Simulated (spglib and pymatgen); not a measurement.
Input:

```xyz
12
Lattice="7.6759 0.0000 0.0000 0.0000 4.7339 0.0000 0.0000 0.0000 7.9628" Properties=species:S:1:pos:R:3 pbc="T T T"
La     0.1203     1.1835     2.3888
La     7.5556     3.5504     5.5740
La     3.7176     3.5504     6.3702
La     3.9582     1.1835     1.5926
Sn     1.4105     1.1835     7.2778
Sn     6.2653     3.5504     0.6850
Sn     2.4274     3.5504     3.2964
Sn     5.2484     1.1835     4.6664
Pd     2.2841     1.1835     4.6679
Pd     5.3918     3.5504     3.2949
Pd     1.5538     3.5504     0.6865
Pd     6.1220     1.1835     7.2763
```

Determine the space group and list the independent atoms.

Orthorhombic, point group mmm, Pearson symbol oP12; the primitive cell holds 12 atoms. Sites, in one of the equivalent choices of origin:

Space group Pnma (No. 62); a = 7.676 Å, b = 4.734 Å, c = 7.963 Å, α = 90.00°, β = 90.00°, γ = 90.00°

| atom | site | symmetry | x | y | z |
|---|---|---|---|---|---|
| La | 4c | .m. | 0.0157 | 0.2500 | 0.3000 |
| Sn | 4c | .m. | 0.1838 | 0.2500 | 0.9140 |
| Pd | 4c | .m. | 0.2024 | 0.7500 | 0.0862 |

Structure: Materials Project mp-1095476, relaxed with DFT. By spglib and pymatgen, symprec 0.01 Å.
